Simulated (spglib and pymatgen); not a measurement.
DyGe2Ir: orthorhombic, a = 4.2542 Å, b = 8.8326 Å, c = 16.0515 Å, α = 90.00°, β = 90.00°, γ = 90.00°.

Give the spacings of the planes (3 2 -2) and (3 -1 -2) and the angle between them.

d(3 2 -2) = 1.331 Å, d(3 -1 -2) = 1.379 Å, angle between normals 26.5°; both lie in the zone [-2 0 -3].

Compute d for (021) and (0 -1 1) and their interplanar angle.

d(021) = 4.258 Å, d(0 -1 1) = 7.738 Å, angle between normals 135.8°; both lie in the zone [100].

Give the spacings of the planes (-1 2 1) and (122) and the angle between them.

d(-1 2 1) = 3.010 Å, d(122) = 2.862 Å, angle between normals 88.1°; both lie in the zone [2 3 -4].

Coordinates from mp-1188410 of the Materials Project (computed, not measured). Analysis: spglib and pymatgen, 0.01 Å.
